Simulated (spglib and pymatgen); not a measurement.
Space group P2₁/c (No. 14); a = 5.5789 Å, b = 6.6970 Å, c = 11.6639 Å, α = 90.00°, β = 99.70°, γ = 90.00°

```csv
atom,site,symmetry,x,y,z
Hg,4e,1,0.5003,0.1920,0.2594
Hg,4e,1,0.1762,0.4872,0.4435
N,4e,1,0.0421,0.9786,0.3612
O,4e,1,0.0256,0.1316,0.2950
O,4e,1,0.4864,0.4531,0.3541
O,4e,1,0.7529,0.3982,0.1080
O,4e,1,0.1447,0.4123,0.1058
```

Primitive lattice vectors (Å):
```
 5.5789   0.0000   0.0000
 0.0000   6.6970   0.0000
-1.9655   0.0000  11.4971
```

### Question
Give the reciprocal lattice vectors (with 2π) and the volume of the Brillouin zone.

### Answer
rows in 1/Å:
```
1.1262  0.0000  0.1925
0.0000  0.9382  0.0000
0.0000  0.0000  0.5465
```

Zone volume 0.5775 Å⁻³.

### Question
How many irreducible k-points remain of a Γ-centred 8×7×4 mesh, with time reversal?

### Answer
72 of 224.

Coordinates from mp-5824 of the Materials Project (computed, not measured). By spglib and pymatgen, symprec 0.01 Å.
